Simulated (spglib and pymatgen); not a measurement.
Cs2RbGdCl6 in Fm-3m

Space group Fm-3m (No. 225); a = b = c = 11.6257 Å, α = β = γ = 90.00°

```json
[
 {"atom": "Cs", "site": "8c", "symmetry": "-43m", "x": "0.2500", "y": "0.2500", "z": "0.2500"},
 {"atom": "Rb", "site": "4b", "symmetry": "m-3m", "x": "0.5000", "y": "0.5000", "z": "0.5000"},
 {"atom": "Gd", "site": "4a", "symmetry": "m-3m", "x": "0.0000", "y": "0.0000", "z": "0.0000"},
 {"atom": "Cl", "site": "24e", "symmetry": "4m.m", "x": "0.0000", "y": "0.0000", "z": "0.2298"}
]
```

Task: What layers does a cut along (211) meet, and what is the surface unit cell?

Result: Surface mesh 8.221 Å × 20.136 Å, angle 90.0°, area 165.53 Å². The stacking repeats (up to a lateral shift) every 2.373 Å. Layers (atoms within 0.1 Å grouped), per mesh:

| layer | height (Å) | atoms | formal charge | gap to next (Å) |
|---|---|---|---|---|
| 1 | 0.00 | Cl2 | -2 | 0.19 |
| 2 | 0.19 | Cl2 | -2 | 0.90 |
| 3 | 1.09 | Cl | -1 | 0.19 |
| 4 | 1.28 | Cs2 Rb Gd | +6 | 0.19 |
| 5 | 1.47 | Cl | -1 | 0.90 |

With formal charges Cs +1, Rb +1, Gd +3, Cl -1: the layers are charged, but a repeat unit that starts at layer 2 has no dipole, Tasker type II (non-polar for that cut).

The structure is the DFT-relaxed one (GGA, GGA+U or r2SCAN) of Materials Project entry mp-1112516. Analysis: spglib and pymatgen, 0.01 Å.
